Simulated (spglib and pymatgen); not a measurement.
LiO8 structure problem

The cell below is in an arbitrary setting: basis, origin, orientation and order of atoms are not standard.

```
CELL_PARAMETERS angstrom
      1.09229     2.95066     4.40430
      2.85692     5.90132    -4.40430
     -2.85692     0.00000     4.40430
ATOMIC_POSITIONS crystal
  Li 0.19626 0.51976 0.71143
  O  0.18214 0.02682 0.58118
  O  0.47762 0.08954 0.97392
  O  0.02996 0.60291 0.48699
  O  0.73858 0.96761 0.52283
  O  0.93162 0.15208 0.02685
  O  0.28558 0.47510 0.03745
  O  0.73858 0.52959 0.08481
  O  0.47762 0.66862 0.55300
```

### Question
Determine the space group and list the independent atoms.

### Answer
Monoclinic, point group m, Pearson symbol mS18; the primitive cell holds 9 atoms. Sites, in one of the equivalent choices of origin:

Space group Cm (No. 8); a = 7.898 Å, b = 5.901 Å, c = 5.250 Å, α = 90.00°, β = 122.97°, γ = 90.00°

```tsv
atom	site	symmetry	x	y	z
Li	2a	m	0.2172	0.0000	0.9422
O	4b	1	0.4461	0.2190	0.0363
O	4b	1	0.0766	0.2895	0.9681
O	2a	m	0.2243	0.5000	0.5936
O	2a	m	0.3004	0.0000	0.4160
O	2a	m	0.3496	0.5000	0.5237
O	2a	m	0.1726	0.0000	0.4822
```

Coordinates from mp-1235059 of the Materials Project (computed, not measured). Analysis: spglib and pymatgen, 0.01 Å.
